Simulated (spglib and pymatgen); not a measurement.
# TbScO$_{3}$ in Pnma

Space group Pnma (No. 62); a = 5.730 Å, b = 7.932 Å, c = 5.440 Å, α = β = γ = 90.00°

```
atom  site  symmetry       x       y       z
----  ----  --------  ------  ------  ------
Tb      4c       .m.  0.4377  0.2500  0.4801
Sc      4b        -1  0.0000  0.0000  0.5000
O       8d         1  0.1946  0.0673  0.1917
O       4c       .m.  0.0549  0.2500  0.6285
```

Task: How many optical modes are there at Γ, of which symmetry, and which show in IR and Raman spectra?

Result: Point group mmm, 20 atoms in the primitive cell, 60 modes. Γ = 7Ag + 5B1g + 7B2g + 5B3g + 8Au + 10B1u + 8B2u + 10B3u. Acoustic: B1u + B2u + B3u. IR active: 9B1u + 7B2u + 9B3u. Raman active: 7Ag + 5B1g + 7B2g + 5B3g. Silent: 8Au. (Labels as in phonopy's character tables, standard setting.)

The structure is the DFT-relaxed one (GGA, GGA+U or r2SCAN) of Materials Project entry mp-31119. (spglib and pymatgen; tolerance 0.01 Å.)
